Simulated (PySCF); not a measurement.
Gas-phase reaction: 2 CClF3 = F + Cl2 + C2F5

Computed with PySCF and rigid-rotor harmonic-oscillator thermochemistry at 1 bar. † marks an energy on the PBE0/def2-TZVP geometry and frequencies; other levels use their own. MP2 and CCSD(T) freeze the core. 6-31G* has spherical d functions here. Open shells (unrestricted): F (multiplicity 2, electronic degeneracy 6), C2F5 (multiplicity 2); the rest are closed-shell singlets. Spin-orbit splitting is ignored; it lowers the true energy and changes the entropy of F. C2F5: computed as isolated molecules; such fragments, hydroxides, amides, oligomers or adducts are transient or little studied in the gas. MP2 isn't extrapolated to the basis-set limit; its ΔH°(298 K) is 647.7 kJ in def2-SVP and 639.6 kJ in def2-TZVPP. CCSD(T) isn't extrapolated to the basis-set limit. The harmonic model lacks anharmonicity and excited electronic states, which grow with temperature; levels with a mode under 35 cm⁻¹ are left out. Internal rotation in C2F5 is treated as a harmonic vibration of one conformer, which makes the entropy rough.

ΔH° and ΔS° at 298 K: CCSD(T)/def2-SVP† 604 kJ, 153 J/K; HF/6-31G* 436 kJ, 155 J/K; HF/def2-TZVP† 421 kJ, 153 J/K; M06-2X/def2-TZVP† 604 kJ, 153 J/K; MP2/def2-TZVPP† 640 kJ, 153 J/K; PBE/def2-SVP 649 kJ, 155 J/K.

With the heat capacities included, give log10 K (1 bar) at 500, 1200, 1400, 1600, 2500 K from CCSD(T)/def2-SVP†, HF/6-31G*, HF/def2-TZVP†, M06-2X/def2-TZVP†, MP2/def2-TZVPP†, PBE/def2-SVP.


```csv
T (K),CCSD(T)/def2-SVP†,HF/6-31G*,HF/def2-TZVP†,M06-2X/def2-TZVP†,MP2/def2-TZVPP†,PBE/def2-SVP
500,-55.1,-37.4,-35.9,-55.0,-58.8,-59.6
1200,-18.1,-10.6,-10.1,-18.0,-19.6,-19.9
1400,-14.3,-7.9,-7.4,-14.3,-15.6,-15.8
1600,-11.5,-5.8,-5.5,-11.4,-12.6,-12.8
2500,-4.3,-0.6,-0.5,-4.3,-5.0,-5.1
```
